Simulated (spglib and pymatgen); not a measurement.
Simulated powder pattern, Fe Kα, λ = 1.93735 Å (kinematic, ideal powder, no thermal factors, no anomalous dispersion; the 14 strongest lines at most, above 1 %, up to 2θ = 90°):

```tsv
2θ (°)	I/Imax (%)
30.79	31
31.12	100
31.34	20
36.44	71
36.64	40
36.76	41
36.80	93
44.51	38
44.66	19
48.69	25
48.97	28
58.64	25
59.39	23
64.89	50
```

Question: To which candidate does the pattern belong?
A) CsMgAlF6, Imma (No. 74), a = 7.1721 Å, b = 7.2972 Å, c = 10.1979 Å, α = β = γ = 90.00°
B) CsMgInF6, Imma (No. 74), a = 7.5171 Å, b = 7.8387 Å, c = 10.7792 Å, α = β = γ = 90.00°
C) CsMgGaF6, Imma (No. 74), a = 7.3376 Å, b = 7.3839 Å, c = 10.4193 Å, α = β = γ = 90.00°
D) RbMgAlF6, Imma (No. 74), a = 7.1107 Å, b = 7.2210 Å, c = 10.1081 Å, α = β = γ = 90.00°

Answer: A, CsMgAlF6, Imma (No. 74), a = 7.1721 Å, b = 7.2972 Å, c = 10.1979 Å, α = β = γ = 90.00°

Other candidates: CsMgGaF6, DFT-relaxed, Materials Project mp-1225927; RbMgAlF6, DFT-relaxed, Materials Project mp-1219581; CsMgInF6, DFT-relaxed, Materials Project mp-1225951.

Coordinates from mp-1225922 of the Materials Project (computed, not measured). Worked out with spglib and pymatgen to 0.01 Å.
